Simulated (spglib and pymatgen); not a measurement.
**Ce$_{3}$(Al$_{2}$Si$_{3}$)$_{2}$ in P-3m1**

Space group P-3m1 (No. 164); a = b = 4.1625 Å, c = 17.6716 Å, α = β = 90.00°, γ = 120.00°

```csv
atom,site,symmetry,x,y,z
Ce,2c,3m.,0.0000,0.0000,0.1092
Ce,1b,-3m.,0.0000,0.0000,0.5000
Al,2d,3m.,0.3333,0.6667,0.2526
Al,2d,3m.,0.6667,0.3333,0.3596
Si,2d,3m.,0.3333,0.6667,0.0021
Si,2d,3m.,0.6667,0.3333,0.2153
Si,2d,3m.,0.3333,0.6667,0.3975
```

The cell is strained by +3 % along [001]; perpendicular directions and fractional coordinates are kept.

Problem. What space group results, and how do the sites split?

Solution. Trigonal, point group -3m (order 12, from 12), Pearson symbol hP13. (No energy is implied.) Sites in one of the equivalent settings:

Space group P-3m1 (No. 164); a = 4.1625 Å, b = 4.1625 Å, c = 18.2017 Å, α = 90.00°, β = 90.00°, γ = 120.00°

```
atom  site  symmetry       x       y       z
----  ----  --------  ------  ------  ------
Ce      2c       3m.  0.0000  0.0000  0.1092
Ce      1b      -3m.  0.0000  0.0000  0.5000
Al      2d       3m.  0.3333  0.6667  0.2526
Al      2d       3m.  0.6667  0.3333  0.3596
Si      2d       3m.  0.3333  0.6667  0.0021
Si      2d       3m.  0.6667  0.3333  0.2153
Si      2d       3m.  0.3333  0.6667  0.3975
```

Structure: Materials Project mp-29113, relaxed with DFT. Analysis: spglib and pymatgen, 0.01 Å.
